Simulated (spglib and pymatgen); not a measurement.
Sr2Cu3(BrO2)2: one structure

This cell was written in a non-standard basis with a shifted origin.

```
Sr2Cu3(BrO2)2
1.0
    0.00000     0.00000    13.69813
    2.75940     2.75940    -6.84906
   -2.75940     2.75940     6.84906
Br Cu O Sr
2 3 4 2
Cartesian
  0.79774   0.96888  -1.97198
  0.79774   0.96888   4.87708
  0.79774   0.96888   1.45255
  0.79774   3.72828   1.45255
  0.79774   0.96888   8.30162
  2.17650   2.34952   1.45255
 -0.58290   2.34764   8.30161
  2.17838   2.34764  -5.39651
 -0.58102   2.34952   1.45255
  0.79774   3.72828  10.09073
  0.79774   3.72828   6.51250
```

Problem. Reduce this cell to its standard setting and name the space group.

Solution. Tetragonal, point group 4/mmm, Pearson symbol tI22; the primitive cell holds 11 atoms. Sites, in one of the equivalent choices of origin:

Space group I4/mmm (No. 139); a = 5.5188 Å, b = 5.5188 Å, c = 13.6981 Å, α = 90.00°, β = 90.00°, γ = 90.00°

```json
[
 {"atom": "Sr", "site": "4e", "symmetry": "4mm", "x": "0.0000", "y": "0.0000", "z": "0.3694"},
 {"atom": "Cu", "site": "4c", "symmetry": "mmm.", "x": "0.0000", "y": "0.5000", "z": "0.0000"},
 {"atom": "Cu", "site": "2a", "symmetry": "4/mmm", "x": "0.0000", "y": "0.0000", "z": "0.0000"},
 {"atom": "Br", "site": "4d", "symmetry": "-4m2", "x": "0.0000", "y": "0.5000", "z": "0.2500"},
 {"atom": "O", "site": "8h", "symmetry": "m.2m", "x": "0.2498", "y": "0.2498", "z": "0.0000"}
]
```

Structure: Materials Project mp-23133, relaxed with DFT. Analysis: spglib and pymatgen, 0.01 Å.
